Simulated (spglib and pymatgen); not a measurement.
```yaml
crystal:
  lattice:
    - [4.82529, -2.00172, 0.00000]
    - [4.82529, 2.00172, 0.00000]
    - [-1.87425, 0.00000, 5.47013]
  atoms:
    - { symbol: Li, position: [0.28698, 0.28698, 0.65604] }
    - { symbol: Li, position: [0.71302, 0.71302, 0.34396] }
    - { symbol: Li, position: [0.00000, 0.00000, 0.50000] }
    - { symbol: Li, position: [0.68898, 0.68898, 0.85935] }
    - { symbol: Li, position: [0.31102, 0.31102, 0.14065] }
    - { symbol: Sb, position: [0.00000, 0.00000, 0.00000] }
    - { symbol: O, position: [0.14508, 0.14508, 0.82634] }
    - { symbol: O, position: [0.85492, 0.85492, 0.17366] }
    - { symbol: O, position: [0.50000, 0.50000, 0.00000] }
    - { symbol: O, position: [0.84250, 0.84250, 0.68170] }
    - { symbol: O, position: [0.15750, 0.15750, 0.31830] }
```

Problem. Give the reciprocal lattice vectors (with 2π) and the volume of the Brillouin zone.

Solution. rows in 1/Å:
```
 0.6511  -1.5694   0.2231
 0.6511   1.5694   0.2231
 0.0000   0.0000   1.1486
```

Zone volume 2.347 Å⁻³.

Problem. How many irreducible k-points remain of a Γ-centred 9×9×6 mesh, with time reversal?

Solution. 140 of 486.

The structure is the DFT-relaxed one (GGA, GGA+U or r2SCAN) of Materials Project entry mp-29364. Analysis: spglib and pymatgen, 0.01 Å.
